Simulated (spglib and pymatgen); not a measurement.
This cell was written in a non-standard basis with a shifted origin.

```cif
data_H4Na4PdPt
_chemical_formula_sum 'H4 Na4 Pd1 Pt1'
_space_group_name_H-M_alt 'P 1'
_space_group_IT_number 1
_cell_length_a 11.27552
_cell_length_b 11.84809
_cell_length_c 12.39423
_cell_angle_alpha 140.861
_cell_angle_beta 24.531
_cell_angle_gamma 162.115
loop_
_space_group_symop_operation_xyz
  'x, y, z'
loop_
_atom_site_label
_atom_site_type_symbol
_atom_site_fract_x
_atom_site_fract_y
_atom_site_fract_z
_atom_site_occupancy
H1 H 0.42786 0.00607 0.21448 1
H2 H 0.43021 0.00607 0.71448 1
H3 H 0.13112 0.00607 0.21448 1
H4 H 0.12877 0.00607 0.71448 1
Na1 Na 0.64070 0.00607 0.21448 1
Na2 Na 0.91828 0.00607 0.21448 1
Na3 Na 0.91399 0.00607 0.71448 1
Na4 Na 0.64499 0.00607 0.71448 1
Pd1 Pd 0.27949 0.00607 0.71448 1
Pt1 Pt 0.27949 0.00607 0.21448 1
```

Problem. What is the symmetry of this crystal? Give space group, standard cell and sites.

Solution. Tetragonal, point group 4/mmm, Pearson symbol tP10; the primitive cell holds 10 atoms. Sites, in one of the equivalent choices of origin:

Space group P4/mmm (No. 123); a = 3.639 Å, b = 3.639 Å, c = 11.276 Å, α = 90.00°, β = 90.00°, γ = 90.00°

```csv
atom,site,symmetry,x,y,z
Na,2h,4mm,0.5000,0.5000,0.1388
Na,2g,4mm,0.0000,0.0000,0.3655
H,2h,4mm,0.5000,0.5000,0.3516
H,2g,4mm,0.0000,0.0000,0.1507
Pd,1a,4/mmm,0.0000,0.0000,0.0000
Pt,1d,4/mmm,0.5000,0.5000,0.5000
```

The structure is the DFT-relaxed one (GGA, GGA+U or r2SCAN) of Materials Project entry mp-1221165. (spglib and pymatgen; tolerance 0.01 Å.)
